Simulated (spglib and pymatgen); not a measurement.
**Mg2NbN3 structure problem**

Space group C2/c (No. 15); a = 9.5208 Å, b = 6.1724 Å, c = 5.7234 Å, α = γ = 90.00°, β = 117.88°

```tsv
atom	site	symmetry	x	y	z
Mg	8f	1	0.1646	0.0805	0.0771
Nb	4e	2	0.0000	0.4106	0.2500
N	4e	2	0.0000	0.0974	0.2500
N	8f	1	0.1579	0.4296	0.0747
```

Problem. Compute the powder pattern for Cu Kα radiation (λ = 1.54184 Å).

Solution. Simulated powder pattern, Cu Kα, λ = 1.54184 Å (kinematic, ideal powder, no thermal factors, no anomalous dispersion; the 30 strongest lines at most, above 1 %, up to 2θ = 90°):

```
2θ (°)  I/Imax (%)          hkl
------  ----------  -----------
17.82          100        (110)
21.11           50        (200)
21.30           29     (-1 1 1)
28.42           83        (111)
28.93           36        (020)
31.62           17     (-2 0 2)
31.83           10     (-3 1 1)
34.03           21        (021)
35.07           41     (-1 1 2)
35.14           41        (310)
35.49          9.9        (002)
35.53           45     (-2 2 1)
37.94           13     (-3 1 2)
41.01           55     (-4 0 2)
44.43          9.1        (112)
44.81          9.7        (221)
46.99          9.9     (-1 3 1)
50.01           29        (202)
50.60           15     (-3 1 3)
50.70           15     (-5 1 1)
50.96           54        (131)
50.97           13     (-4 2 2)
58.81          7.9        (222)
62.79          9.4        (023)
62.88           11  (421)+(113)
63.93          7.3     (-2 4 1)
66.50           11     (-2 0 4)
66.68           11        (600)
67.35           22     (-3 3 3)
67.43           21     (-5 3 1)
```

Structure: Materials Project mp-1246788, relaxed with DFT. Analysis: spglib and pymatgen, 0.01 Å.
